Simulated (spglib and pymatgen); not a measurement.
Ho2B6Rh: one structure

An unreduced description of a crystal follows.

```cif
data_B24Ho8Rh4
_chemical_formula_sum 'B24 Ho8 Rh4'
_space_group_name_H-M_alt 'P 1'
_space_group_IT_number 1
_cell_length_a 9.14220
_cell_length_b 14.66689
_cell_length_c 15.11222
_cell_angle_alpha 166.056
_cell_angle_beta 127.226
_cell_angle_gamma 51.441
loop_
_space_group_symop_operation_xyz
  'x, y, z'
loop_
_atom_site_label
_atom_site_type_symbol
_atom_site_fract_x
_atom_site_fract_y
_atom_site_fract_z
_atom_site_occupancy
B1 B 0.58980 0.96336 0.22229 1
B2 B 0.87000 0.06806 0.22229 1
B3 B 0.48820 0.33236 0.22229 1
B4 B 0.20800 0.22766 0.22229 1
B5 B 0.56820 0.41266 0.22229 1
B6 B 0.05190 0.08166 0.22229 1
B7 B 0.84320 0.86056 0.22229 1
B8 B 0.26860 0.93516 0.22229 1
B9 B 0.98020 0.91266 0.22229 1
B10 B 0.39640 0.67846 0.22229 1
B11 B 0.22080 0.83236 0.22229 1
B12 B 0.91950 0.71406 0.22229 1
B13 B 0.50980 0.88306 0.22229 1
B14 B 0.15850 0.58166 0.22229 1
B15 B 0.09780 0.38306 0.22229 1
B16 B 0.36760 0.56806 0.22229 1
B17 B 0.23480 0.43516 0.22229 1
B18 B 0.80940 0.36056 0.22229 1
B19 B 0.68160 0.61726 0.22229 1
B20 B 0.71040 0.72766 0.22229 1
B21 B 0.85720 0.46336 0.22229 1
B22 B 0.45760 0.11726 0.22229 1
B23 B 0.62040 0.17846 0.22229 1
B24 B 0.02610 0.21406 0.22229 1
Ho1 Ho 0.60960 0.02166 0.72229 1
Ho2 Ho 0.94860 0.06136 0.72229 1
Ho3 Ho 0.46840 0.27406 0.72229 1
Ho4 Ho 0.30240 0.56136 0.72229 1
Ho5 Ho 0.35720 0.77406 0.72229 1
Ho6 Ho 0.72080 0.52166 0.72229 1
Ho7 Ho 0.12940 0.23436 0.72229 1
Ho8 Ho 0.77560 0.73436 0.72229 1
Rh1 Rh 0.07850 0.46896 0.72229 1
Rh2 Rh 0.35730 0.96896 0.72229 1
Rh3 Rh 0.99950 0.82676 0.72229 1
Rh4 Rh 0.72070 0.32676 0.72229 1
```

### Question
Determine the space group and list the independent atoms.

### Answer
Orthorhombic, point group mmm, Pearson symbol oP36; the primitive cell holds 36 atoms. Sites, in one of the equivalent choices of origin:

Space group Pbam (No. 55); a = 9.142 Å, b = 11.469 Å, c = 3.642 Å, α = β = γ = 90.00°

```
atom  site  symmetry       x       y       z
----  ----  --------  ------  ------  ------
Ho      4h       ..m  0.3231  0.4135  0.5000
Ho      4h       ..m  0.4444  0.1262  0.5000
B       4g       ..m  0.1120  0.4694  0.0000
B       4g       ..m  0.1337  0.3155  0.0000
B       4g       ..m  0.0533  0.0662  0.0000
B       4g       ..m  0.4831  0.2873  0.0000
B       4g       ..m  0.2488  0.0798  0.0000
B       4g       ..m  0.2940  0.2352  0.0000
Rh      4h       ..m  0.1394  0.1789  0.5000
```

The structure is the DFT-relaxed one (GGA, GGA+U or r2SCAN) of Materials Project entry mp-1212391. By spglib and pymatgen, symprec 0.01 Å.
